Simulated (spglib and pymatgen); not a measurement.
A powder of K$_{3}$CrF$_{6}$ is cubic.

Simulated powder pattern, Cu Kα, λ = 1.54184 Å (kinematic, ideal powder, no thermal factors, no anomalous dispersion; the 18 strongest lines at most, above 1 %, up to 2θ = 90°):

| 2θ (°) | I/Imax (%) |
|---|---|
| 17.63 | 15 |
| 20.39 | 20 |
| 28.99 | 100 |
| 35.70 | 17 |
| 41.45 | 68 |
| 46.62 | 4.6 |
| 51.38 | 30 |
| 54.74 | 5.9 |
| 60.07 | 34 |
| 63.13 | 1.7 |
| 64.13 | 1.9 |
| 68.06 | 18 |
| 71.88 | 2.1 |
| 75.62 | 9.5 |
| 78.38 | 2.4 |
| 79.29 | 1.3 |
| 82.92 | 18 |
| 85.63 | 1.4 |

Question: Index the lines and give the lattice centring and cell parameters.

Answer: With 1/d² = (h² + k² + l²)/a², the values of sin²θ stand in the ratios 3 : 4 : 8 : 12 : 16 : 20 : 24 : 27 : 32 : 35 : 36 : 40 : 44 : 48 : 51 : 52 : 56 : 59. Centring F, a = 8.7129 Å, b = 8.7129 Å, c = 8.7129 Å, α = 90.00°, β = 90.00°, γ = 90.00°. Lines: 17.63° (111), 20.39° (200), 28.99° (220), 35.70° (222), 41.45° (400), 46.62° (420), 51.38° (422), 54.74° (511)+(333), 60.07° (440), 63.13° (531), 64.13° (600)+(442), 68.06° (620), 71.88° (622), 75.62° (444), 78.38° (551)+(711), 79.29° (640), 82.92° (642), 85.63° (553)+(731). The structure behind the pattern has space group Fm-3m (No. 225); the lines alone need not fix it.

The structure is the DFT-relaxed one (GGA, GGA+U or r2SCAN) of Materials Project entry mp-1111695. Analysis: spglib and pymatgen, 0.01 Å.
